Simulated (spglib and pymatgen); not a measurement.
Space group Pc (No. 7); a = 6.7195 Å, b = 6.5802 Å, c = 14.8982 Å, α = 90.00°, β = 102.64°, γ = 90.00°

| atom | site | symmetry | x | y | z |
|---|---|---|---|---|---|
| Ga | 2a | 1 | 0.6607 | 0.0042 | 0.5011 |
| Se | 2a | 1 | 0.9516 | 0.5876 | 0.1629 |
| Br | 2a | 1 | 0.8256 | 0.3879 | 0.2679 |
| Br | 2a | 1 | 0.9909 | 0.1218 | 0.5011 |
| Br | 2a | 1 | 0.5811 | 0.1238 | 0.6383 |
| Br | 2a | 1 | 0.4406 | 0.1485 | 0.3732 |
| Br | 2a | 1 | 0.6322 | 0.6513 | 0.4941 |
| Br | 2a | 1 | 0.2122 | 0.3800 | 0.1326 |
| Br | 2a | 1 | 0.1523 | 0.1828 | 0.7657 |

**Question.** Decompose the zone-centre vibrations into irreducible representations and say which are IR or Raman active.

**Answer.** Point group m, 18 atoms in the primitive cell, 54 modes. Γ = 27A' + 27A''. Acoustic: 2A' + A''. IR active: 25A' + 26A''. Raman active: 25A' + 26A''. Silent: none. (Labels as in phonopy's character tables, standard setting.)

The structure is the DFT-relaxed one (GGA, GGA+U or r2SCAN) of Materials Project entry mp-23376. Analysis: spglib and pymatgen, 0.01 Å.
